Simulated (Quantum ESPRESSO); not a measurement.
KNa$_{3}$I$_{4}$, space group Pm-3m (No. 221):

```xyz
8
Lattice="6.6890 0.0000 0.0000 0.0000 6.6890 0.0000 0.0000 0.0000 6.6890" Properties=species:S:1:pos:R:3 pbc="T T T"
K      0.0000     0.0000     0.0000
I      3.3445     0.0000     0.0000
Na     0.0000     3.3445     3.3445
I      3.3445     3.3445     3.3445
Na     3.3445     0.0000     3.3445
I      0.0000     0.0000     3.3445
Na     3.3445     3.3445     0.0000
I      0.0000     3.3445     0.0000
```
The cell was made here from a computed Materials Project entry: one of 4 Na replaced by K, cell and atoms relaxed (PBE without dispersion, pw.x of a modified build of Quantum ESPRESSO, symmetry kept). The parent is NaI in Fm-3m. The swapped cell is a model, not a known phase. Stability against distortions was not tested.

```
site  Wyckoff letter  site symmetry
----  --------------  -------------
K                  a           m-3m
I1                 d          4/mmm
Na                 c          4/mmm
I2                 b           m-3m
```

Cores are frozen. I had no test against all-electron runs. Spin–orbit coupling is left out, a limit on I.

### Question
Where does symmetry force the field gradient to vanish or to be axial, and what does a PBE PAW density (pw.x of Quantum ESPRESSO, JTH datasets) with the all-electron reconstruction of Petrilli and co-workers give?

### Answer
| site | by symmetry | Vzz (a.u.) | η_Q |
|---|---|---|---|
| K | vanishes (cubic site) | 0 | – |
| I1 | axial, η = 0 (an axis of order 3 or more) | -0.948 | 0.00 |
| Na | axial, η = 0 (an axis of order 3 or more) | under 0.02 | – |
| I2 | vanishes (cubic site) | 0 | – |
